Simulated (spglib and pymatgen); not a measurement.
## Yb3Pd in Pnma

Space group Pnma (No. 62); a = 7.5695 Å, b = 9.6941 Å, c = 6.5139 Å, α = 90.00°, β = 90.00°, γ = 90.00°

| atom | site | symmetry | x | y | z |
|---|---|---|---|---|---|
| Yb | 8d | 1 | 0.1722 | 0.0666 | 0.1634 |
| Yb | 4c | .m. | 0.0401 | 0.2500 | 0.6406 |
| Pd | 4c | .m. | 0.3804 | 0.2500 | 0.4512 |

Describe the stacking of atomic layers parallel to (010) and the surface mesh of an ideal cut.

Surface mesh 6.514 Å × 7.570 Å, angle 90.0°, area 49.31 Å². The stacking repeats (up to a lateral shift) every 9.694 Å. Layers (atoms within 0.1 Å grouped), per mesh:

| layer | height (Å) | atoms | gap to next (Å) |
|---|---|---|---|
| 1 | 0.00 | Pd2 Yb2 | 1.78 |
| 2 | 1.78 | Yb2 | 1.29 |
| 3 | 3.07 | Yb2 | 1.78 |
| 4 | 4.85 | Pd2 Yb2 | 1.78 |
| 5 | 6.63 | Yb2 | 1.29 |
| 6 | 7.92 | Yb2 | 1.78 |

Coordinates from mp-1190258 of the Materials Project (computed, not measured). Worked out with spglib and pymatgen to 0.01 Å.
